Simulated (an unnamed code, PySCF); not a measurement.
Breaking the C2–H5 bond in CHF3 (SMILES FC(F)F) (multiplicity 1 held, fragments rigid). Energies count from the point at 1.090 Å.
Geometry at that point (charge 0, multiplicity 1):
| atom | x (Å) | y (Å) | z (Å) |
|---|---|---|---|
| F | 1.1139 | -0.5853 | -0.1025 |
| C | 0.0064 | 0.0274 | 0.3383 |
| F | -1.0586 | -0.6859 | -0.0532 |
| F | -0.0626 | 1.2401 | -0.2281 |
| H | 0.0270 | 0.1155 | 1.4248 |

Restricted levels (R-, RO-) in cc, def2 and unpolarised 6-31G sets keep to the state of the molecule at rest. Unrestricted levels (U-) break spin symmetry where that is lower. Active spaces are followed from a long bond inwards. Curves can end on different states.

Cores are frozen in the correlated methods. Rows in 3-21G, 6-31G* carry no dispersion term and start afresh at each structure (6-31G* with six Cartesian d functions). MP2/6-31G* freezes PySCF's default core.

The values were computed with the unnamed code (Gaussian basis) for Hartree–Fock, density functionals and correlated methods; PySCF for 3-21G rows, 6-31G* rows.

Energies in kcal/mol.

```json
[
 {"R (Å)": "0.872", "R-HF/3-21G": "26.1", "U-PBE/cc-pVTZ": "30.5", "R-MP2/6-31G*": "30.5", "R-MP2/cc-pVTZ": "28.3", "R-SCS-MP2/cc-pVTZ": "28.3", "FIC-MRCISD+Q on CASSCF(2,2)/cc-pVTZ": "28.3"},
 {"R (Å)": "0.981", "R-HF/3-21G": "3.8", "U-PBE/cc-pVTZ": "6.6", "R-MP2/6-31G*": "6.0", "R-MP2/cc-pVTZ": "5.3", "R-SCS-MP2/cc-pVTZ": "5.3", "FIC-MRCISD+Q on CASSCF(2,2)/cc-pVTZ": "5.3"},
 {"R (Å)": "1.090", "R-HF/3-21G": "0.0", "U-PBE/cc-pVTZ": "0.0", "R-MP2/6-31G*": "0.0", "R-MP2/cc-pVTZ": "0.0", "R-SCS-MP2/cc-pVTZ": "0.0", "FIC-MRCISD+Q on CASSCF(2,2)/cc-pVTZ": "0.0"},
 {"R (Å)": "1.199", "R-HF/3-21G": "6.0", "U-PBE/cc-pVTZ": "2.8", "R-MP2/6-31G*": "4.1", "R-MP2/cc-pVTZ": "4.4", "R-SCS-MP2/cc-pVTZ": "4.3", "FIC-MRCISD+Q on CASSCF(2,2)/cc-pVTZ": "4.2"},
 {"R (Å)": "1.308", "R-HF/3-21G": "16.8", "U-PBE/cc-pVTZ": "10.6", "R-MP2/6-31G*": "13.3", "R-MP2/cc-pVTZ": "13.8", "R-SCS-MP2/cc-pVTZ": "13.7", "FIC-MRCISD+Q on CASSCF(2,2)/cc-pVTZ": "13.4"},
 {"R (Å)": "1.472", "R-HF/3-21G": "36.4", "U-PBE/cc-pVTZ": "26.0", "R-MP2/6-31G*": "31.1", "R-MP2/cc-pVTZ": "32.0", "R-SCS-MP2/cc-pVTZ": "31.8", "FIC-MRCISD+Q on CASSCF(2,2)/cc-pVTZ": "30.9"},
 {"R (Å)": "1.635", "R-HF/3-21G": "57.0", "U-PBE/cc-pVTZ": "42.5", "R-MP2/6-31G*": "49.6", "R-MP2/cc-pVTZ": "51.1", "R-SCS-MP2/cc-pVTZ": "50.8", "FIC-MRCISD+Q on CASSCF(2,2)/cc-pVTZ": "48.8"},
 {"R (Å)": "1.908", "R-HF/3-21G": "90.2", "U-PBE/cc-pVTZ": "67.5", "R-MP2/6-31G*": "77.5", "R-MP2/cc-pVTZ": "80.0", "R-SCS-MP2/cc-pVTZ": "79.4", "FIC-MRCISD+Q on CASSCF(2,2)/cc-pVTZ": "74.5"},
 {"R (Å)": "2.181", "R-HF/3-21G": "120.2", "U-PBE/cc-pVTZ": "87.9", "R-MP2/6-31G*": "99.9", "R-MP2/cc-pVTZ": "103.3", "R-SCS-MP2/cc-pVTZ": "102.1", "FIC-MRCISD+Q on CASSCF(2,2)/cc-pVTZ": "92.7"},
 {"R (Å)": "2.508", "R-HF/3-21G": "151.0", "U-PBE/cc-pVTZ": "100.6", "R-MP2/6-31G*": "119.3", "R-MP2/cc-pVTZ": "123.4", "R-SCS-MP2/cc-pVTZ": "121.2", "FIC-MRCISD+Q on CASSCF(2,2)/cc-pVTZ": "105.4"},
 {"R (Å)": "2.944", "R-HF/3-21G": "183.7", "U-PBE/cc-pVTZ": "105.9", "R-MP2/6-31G*": "133.4", "R-MP2/cc-pVTZ": "138.3", "R-SCS-MP2/cc-pVTZ": "134.3", "FIC-MRCISD+Q on CASSCF(2,2)/cc-pVTZ": "112.2"},
 {"R (Å)": "3.489", "R-HF/3-21G": "212.1", "U-PBE/cc-pVTZ": "107.5", "R-MP2/6-31G*": "134.4", "R-MP2/cc-pVTZ": "142.0", "R-SCS-MP2/cc-pVTZ": "134.7", "FIC-MRCISD+Q on CASSCF(2,2)/cc-pVTZ": "114.5"}
]
```

Doubts at one or more of the structures used: a restricted determinant that unrestricted orbitals would lower (R-HF/3-21G, R-MP2/6-31G*, R-MP2/cc-pVTZ, R-SCS-MP2/cc-pVTZ); a spin-contaminated determinant (U-PBE/cc-pVTZ).

The unnamed code is an electronic-structure program.
